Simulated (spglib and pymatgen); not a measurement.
BaTiO3 structure problem

BaTiO₃: orthorhombic, a = 5.7768 Å, b = 9.9505 Å, c = 14.0190 Å, α = 90.00°, β = 90.00°, γ = 90.00°.

Q: Give the spacings of the planes (2 -1 2) and (211) and the angle between them.

A: d(2 -1 2) = 2.579 Å, d(211) = 2.721 Å, angle between normals 32.7°; both lie in the zone [-3 2 4].

Q: Give the spacings of the planes (1 -2 3) and (-1 1 2) and the angle between them.

A: d(1 -2 3) = 2.934 Å, d(-1 1 2) = 4.068 Å, angle between normals 103.6°; both lie in the zone [-7 -5 -1].

Q: Compute d for (-1 2 -1) and (3 2 -2) and their interplanar angle.

A: d(-1 2 -1) = 3.640 Å, d(3 2 -2) = 1.740 Å, angle between normals 104.4°; both lie in the zone [-2 -5 -8].

Coordinates from mp-558125 of the Materials Project (computed, not measured). By spglib and pymatgen, symprec 0.01 Å.
